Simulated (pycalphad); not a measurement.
CALPHAD calculation (pycalphad, COST 507 light-alloy database (1999)), 1 atm. The database dates from 1999; later assessments differ in places, in temperatures and in the compounds included. Amounts are mole fractions of atoms. Kinetics are ignored, which matters at the lower temperatures.

### Question
Give the equilibrium state of Ta-71.3Ti (at.%) at 700 K.

### Answer
```
T = 700.00 K, P = 101325 Pa, N = 1 mol of atoms
G = -29223 J/mol, H = 12197 J/mol, S = 59.17 J/(mol K)  (SER reference)
chemical potentials (J/mol): Ta -35066, Ti -26870
phase             fraction      x(Ta)      x(Ti)
HCP_A3              0.6621     0.0198     0.9802
BCC_A2              0.3379     0.8107     0.1893
```

### Question
Give the equilibrium state of Ta-71.3Ti (at.%) at 2200 K.

### Answer
BCC_A2, fraction 0.512, with 65.3 Ti at.%; LIQUID, fraction 0.488, with 77.6 Ti at.%.

BCC_A2 is bcc; HCP_A3 is hcp.
